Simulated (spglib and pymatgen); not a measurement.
Space group P-1 (No. 2); a = 6.788 Å, b = 8.310 Å, c = 10.011 Å, α = 105.88°, β = 105.48°, γ = 102.77°

| atom | site | symmetry | x | y | z |
|---|---|---|---|---|---|
| Mn | 2i | 1 | 0.2166 | 0.2042 | 0.7030 |
| Mn | 1d | -1 | 0.5000 | 0.0000 | 0.0000 |
| V | 2i | 1 | 0.3907 | 0.4017 | 0.1659 |
| V | 2i | 1 | 0.0996 | 0.7651 | 0.6318 |
| V | 2i | 1 | 0.2813 | 0.8420 | 0.2338 |
| Fe | 2i | 1 | 0.4570 | 0.2936 | 0.4817 |
| Fe | 2i | 1 | 0.8770 | 0.4536 | 0.1045 |
| O | 2i | 1 | 0.0295 | 0.7238 | 0.2296 |
| O | 2i | 1 | 0.0635 | 0.6358 | 0.7380 |
| O | 2i | 1 | 0.3212 | 0.0591 | 0.3182 |
| O | 2i | 1 | 0.3612 | 0.1894 | 0.0835 |
| O | 2i | 1 | 0.1506 | 0.2503 | 0.4971 |
| O | 2i | 1 | 0.2897 | 0.7967 | 0.0510 |
| O | 2i | 1 | 0.5139 | 0.2176 | 0.6589 |
| O | 2i | 1 | 0.7381 | 0.2954 | 0.4653 |
| O | 2i | 1 | 0.6264 | 0.5226 | 0.1506 |
| O | 2i | 1 | 0.4239 | 0.4458 | 0.3561 |
| O | 2i | 1 | 0.7654 | 0.0196 | 0.2439 |
| O | 2i | 1 | 0.1653 | 0.4599 | 0.0739 |

Task: Expand the sites to the full conventional cell.

Result: 37 atoms, in fractional coordinates:

| atom | x | y | z |
|---|---|---|---|
| Mn | 0.2166 | 0.2042 | 0.7030 |
| Mn | 0.7834 | 0.7958 | 0.2970 |
| Mn | 0.5000 | 0.0000 | 0.0000 |
| V | 0.3907 | 0.4017 | 0.1659 |
| V | 0.6093 | 0.5983 | 0.8341 |
| V | 0.0996 | 0.7651 | 0.6318 |
| V | 0.9004 | 0.2349 | 0.3682 |
| V | 0.2813 | 0.8420 | 0.2338 |
| V | 0.7187 | 0.1580 | 0.7662 |
| Fe | 0.4570 | 0.2936 | 0.4817 |
| Fe | 0.5430 | 0.7064 | 0.5183 |
| Fe | 0.1230 | 0.5464 | 0.8955 |
| Fe | 0.8770 | 0.4536 | 0.1045 |
| O | 0.0295 | 0.7238 | 0.2296 |
| O | 0.9705 | 0.2762 | 0.7704 |
| O | 0.0635 | 0.6358 | 0.7380 |
| O | 0.9365 | 0.3642 | 0.2620 |
| O | 0.3212 | 0.0591 | 0.3182 |
| O | 0.6788 | 0.9409 | 0.6818 |
| O | 0.3612 | 0.1894 | 0.0835 |
| O | 0.6388 | 0.8106 | 0.9165 |
| O | 0.1506 | 0.2503 | 0.4971 |
| O | 0.8494 | 0.7497 | 0.5029 |
| O | 0.2897 | 0.7967 | 0.0510 |
| O | 0.7103 | 0.2033 | 0.9490 |
| O | 0.4861 | 0.7824 | 0.3411 |
| O | 0.5139 | 0.2176 | 0.6589 |
| O | 0.2619 | 0.7046 | 0.5347 |
| O | 0.7381 | 0.2954 | 0.4653 |
| O | 0.3736 | 0.4774 | 0.8494 |
| O | 0.6264 | 0.5226 | 0.1506 |
| O | 0.4239 | 0.4458 | 0.3561 |
| O | 0.5761 | 0.5542 | 0.6439 |
| O | 0.2346 | 0.9804 | 0.7561 |
| O | 0.7654 | 0.0196 | 0.2439 |
| O | 0.1653 | 0.4599 | 0.0739 |
| O | 0.8347 | 0.5401 | 0.9261 |

Coordinates from mp-559387 of the Materials Project (computed, not measured). (spglib and pymatgen; tolerance 0.01 Å.)
